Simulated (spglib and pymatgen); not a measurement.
```cif
data_Ba8Gd4Nb4O24
_chemical_formula_sum 'Ba8 Gd4 Nb4 O24'
_space_group_name_H-M_alt 'Fm-3m'
_space_group_IT_number 225
_space_group_name_Hall '-F 4 2 3'
_cell_length_a 8.60502
_cell_length_b 8.60502
_cell_length_c 8.60502
_cell_angle_alpha 90.000
_cell_angle_beta 90.000
_cell_angle_gamma 90.000
loop_
_atom_site_label
_atom_site_type_symbol
_atom_site_symmetry_multiplicity
_atom_site_Wyckoff_symbol
_atom_site_fract_x
_atom_site_fract_y
_atom_site_fract_z
_atom_site_occupancy
Ba1 Ba 8 c 0.25000 0.25000 0.25000 1
Gd1 Gd 4 b 0.50000 0.50000 0.50000 1
Nb1 Nb 4 a 0.00000 0.00000 0.00000 1
O1 O 24 e 0.00000 0.00000 0.23529 1
```

Problem. With the formal charges Ba +2, Gd +3, Nb +5, O -2, give the electrostatic site potentials and the Ewald energy per formula unit.

Solution. Ewald energy -345.09 eV per Ba2GdNbO6 (-33296 kJ/mol). Potentials: Ba (8c) -17.99 V, Gd (4b) -32.20 V, Nb (4a) -51.25 V, O (24e) 22.11 V (zero of potential: the cell average). This is the point-charge term alone, without repulsion, polarisation or covalency.

Structure: Materials Project mp-19996, relaxed with DFT. By spglib and pymatgen, symprec 0.01 Å.
